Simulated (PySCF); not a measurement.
Gas-phase reaction: 3 C3H6 (propylene) + C6H6 = 3 C5H8 (cyclic)

Method: PySCF energies plus ideal-gas RRHO corrections (1 bar). The comparison is the NASA 1993 polynomial table, which mixes measured and estimated data. † marks an energy on the PBE0/def2-TZVP geometry and frequencies; other levels use their own. MP2 freezes the core. 6-31G* has spherical d functions here. All species are closed-shell singlets. B3LYP is the form with VWN-RPA correlation. MP2 isn't extrapolated to the basis-set limit; its ΔH°(298 K) is -58.2 kJ in def2-SVP and -44.5 kJ in def2-TZVPP. The harmonic model lacks anharmonicity and excited electronic states, which grow with temperature; levels with a mode under 35 cm⁻¹ are left out. Internal rotation in C3H6 (propylene) is treated as a harmonic vibration of one conformer, which makes the entropy rough. The table's entry may be an old estimate for C5H8 (cyclic) (not checked at source).

```
level               ΔH°(298 K), kJ  minus table  ΔG°(2500 K), kJ
------------------  --------------  -----------  ---------------
table                        -40.3            -            447.5
B3LYP/6-31G*                 -10.4         29.9            474.0
B3LYP/def2-TZVP†              32.9         73.2            523.8
HF/6-31G*                    -15.5         24.8            478.8
HF/def2-TZVP†                 18.8         59.1            509.8
MP2/def2-TZVPP†              -44.5         -4.2            446.5
PBE/def2-SVP                 -46.7         -6.4            437.4
PBE/def2-TZVP†               -20.9         19.4            470.0
PBE0/def2-TZVP               -54.1        -13.8            436.8
r2SCAN/def2-TZVP†            -20.1         20.2            470.8
ωB97M-V/def2-TZVP†           -44.0         -3.7            446.9
```
